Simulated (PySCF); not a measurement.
Gas-phase reaction: 2 SiOF₂ → SiO₂ + SiF₄

Computed with PySCF and rigid-rotor harmonic-oscillator thermochemistry at 1 bar. † marks an energy on the PBE0/def2-TZVP geometry and frequencies; other levels use their own. MP2 freezes the core. All species are closed-shell singlets. SiOF₂: computed as isolated molecules; such fragments, hydroxides, amides, oligomers or adducts are transient or little studied in the gas. MP2 isn't extrapolated to the basis-set limit; its ΔH°(298 K) is -98.6 kJ in def2-SVP and -89.2 kJ in def2-TZVPP. The harmonic model lacks anharmonicity and excited electronic states, which grow with temperature; levels with a mode under 35 cm⁻¹ are left out.

ΔH° and ΔS° at 298 K: BLYP/def2-TZVP† -77 kJ, -39 J/K; M06-2X/def2-TZVP† -82 kJ, -39 J/K; MP2/def2-SVP† -99 kJ, -39 J/K; MP2/def2-TZVPP† -89 kJ, -39 J/K; PBE/def2-SVP -82 kJ, -40 J/K.

Q: With the heat capacities included, give log10 K (1 bar) at 600, 800, 1000, 1200, 1600 K from BLYP/def2-TZVP†, M06-2X/def2-TZVP†, MP2/def2-SVP†, MP2/def2-TZVPP†, PBE/def2-SVP.

A: 
| T (K) | BLYP/def2-TZVP† | M06-2X/def2-TZVP† | MP2/def2-SVP† | MP2/def2-TZVPP† | PBE/def2-SVP |
|---|---|---|---|---|---|
| 600 | 4.7 | 5.1 | 6.6 | 5.8 | 5.1 |
| 800 | 3.1 | 3.4 | 4.5 | 3.8 | 3.4 |
| 1000 | 2.1 | 2.4 | 3.2 | 2.7 | 2.3 |
| 1200 | 1.4 | 1.7 | 2.4 | 2.0 | 1.6 |
| 1600 | 0.7 | 0.8 | 1.4 | 1.0 | 0.8 |
